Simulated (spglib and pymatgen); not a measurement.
Space group P3m1 (No. 156); a = b = 3.9062 Å, c = 18.7841 Å, α = β = 90.00°, γ = 120.00°

| atom | site | symmetry | x | y | z |
|---|---|---|---|---|---|
| Zn | 1b | 3m. | 0.3333 | 0.6667 | 0.7977 |
| Zn | 1c | 3m. | 0.6667 | 0.3333 | 0.6263 |
| Zn | 1b | 3m. | 0.3333 | 0.6667 | 0.2244 |
| In | 1a | 3m. | 0.0000 | 0.0000 | 0.4216 |
| In | 1c | 3m. | 0.6667 | 0.3333 | 0.0480 |
| S | 1c | 3m. | 0.6667 | 0.3333 | 0.8350 |
| S | 1b | 3m. | 0.3333 | 0.6667 | 0.6608 |
| S | 1c | 3m. | 0.6667 | 0.3333 | 0.1814 |
| S | 1b | 3m. | 0.3333 | 0.6667 | 0.3440 |
| S | 1b | 3m. | 0.3333 | 0.6667 | 0.9931 |
| S | 1c | 3m. | 0.6667 | 0.3333 | 0.4921 |

The cell is strained by -3 % along [100]; perpendicular directions and fractional coordinates are kept.

Q: What space group results, and how do the sites split?

A: Monoclinic, point group m (order 2, from 6), Pearson symbol mS22. Sites in one of the equivalent settings:

Space group Cm (No. 8); a = 6.766 Å, b = 3.789 Å, c = 18.784 Å, α = β = γ = 90.00°

```csv
atom,site,symmetry,x,y,z
Zn,2a,m,0.3333,0.0000,0.7977
Zn,2a,m,0.1667,0.5000,0.6263
Zn,2a,m,0.3333,0.0000,0.2244
In,2a,m,0.0000,0.0000,0.4216
In,2a,m,0.1667,0.5000,0.0480
S,2a,m,0.1667,0.5000,0.8350
S,2a,m,0.3333,0.0000,0.6608
S,2a,m,0.1667,0.5000,0.1814
S,2a,m,0.3333,0.0000,0.3440
S,2a,m,0.3333,0.0000,0.9931
S,2a,m,0.1667,0.5000,0.4921
```

The structure is the DFT-relaxed one (GGA, GGA+U or r2SCAN) of Materials Project entry mp-637614. Analysis: spglib and pymatgen, 0.01 Å.
